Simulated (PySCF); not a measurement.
C2H4ClFSi2, SMILES C(#C[SiH3])[Si@@H](F)Cl. Atoms are numbered in the order given.

```xyz
10

F      2.2902     0.7047     0.7748
Si     1.4063    -0.1536    -0.2926
Cl     1.4688    -2.1377     0.2661
C     -0.3198     0.4297    -0.2319
C     -1.4903     0.8284    -0.2161
Si    -3.2372     1.4189    -0.1820
H      2.0122     0.0112    -1.6428
H     -4.0410     0.6192    -1.1657
H     -3.2710     2.8719    -0.5572
H     -3.7896     1.2341     1.2012
```
Charge 0, spin multiplicity 1.

Coordinates come from a PBE-D3(BJ)/def2-SVP optimisation. The structure was generated by enumeration; whether it is a known compound was not checked.

Level of theory: PBE/def2-TZVP in PySCF.

ESP charges are fitted to the potential on shells at 1.4 to 2.0 van der Waals radii. Atomic charges (e):

```json
[
 {"atom": "F1", "ESP fit": "-0.16", "Löwdin": "0.02", "IAO": "-0.50", "Mulliken": "-0.27", "meta-Löwdin": "-0.47"},
 {"atom": "Si2", "ESP fit": "0.27", "Löwdin": "-0.14", "IAO": "1.20", "Mulliken": "0.59", "meta-Löwdin": "1.04"},
 {"atom": "Cl3", "ESP fit": "-0.09", "Löwdin": "0.26", "IAO": "-0.28", "Mulliken": "-0.19", "meta-Löwdin": "-0.26"},
 {"atom": "C4", "ESP fit": "-0.08", "Löwdin": "-0.17", "IAO": "-0.35", "Mulliken": "-0.17", "meta-Löwdin": "-0.29"},
 {"atom": "C5", "ESP fit": "-0.11", "Löwdin": "-0.17", "IAO": "-0.26", "Mulliken": "-0.11", "meta-Löwdin": "-0.21"},
 {"atom": "Si6", "ESP fit": "0.20", "Löwdin": "0.27", "IAO": "0.58", "Mulliken": "0.18", "meta-Löwdin": "0.45"},
 {"atom": "H7", "ESP fit": "0.02", "Löwdin": "-0.02", "IAO": "-0.12", "Mulliken": "-0.02", "meta-Löwdin": "-0.09"},
 {"atom": "H8", "ESP fit": "-0.02", "Löwdin": "-0.01", "IAO": "-0.09", "Mulliken": "0.00", "meta-Löwdin": "-0.06"},
 {"atom": "H9", "ESP fit": "-0.01", "Löwdin": "-0.01", "IAO": "-0.09", "Mulliken": "0.00", "meta-Löwdin": "-0.06"},
 {"atom": "H10", "ESP fit": "-0.01", "Löwdin": "-0.01", "IAO": "-0.09", "Mulliken": "0.00", "meta-Löwdin": "-0.06"}
]
```

### Question
Give the Mayer and Wiberg (Löwdin basis) orders of the bonds. (An estimate is asked for; the answer gives what the named calculation found.)

### Answer

```csv
bond,Mayer,Wiberg
F1–Si2,1.16,1.72
Si2–Cl3,1.21,1.85
Si2–C4,1.02,1.19
C4–C5,2.50,2.79
C5–Si6,1.01,1.23
Si2–H7,0.92,0.90
Si6–H8,0.93,0.94
Si6–H9,0.93,0.94
Si6–H10,0.93,0.94
```
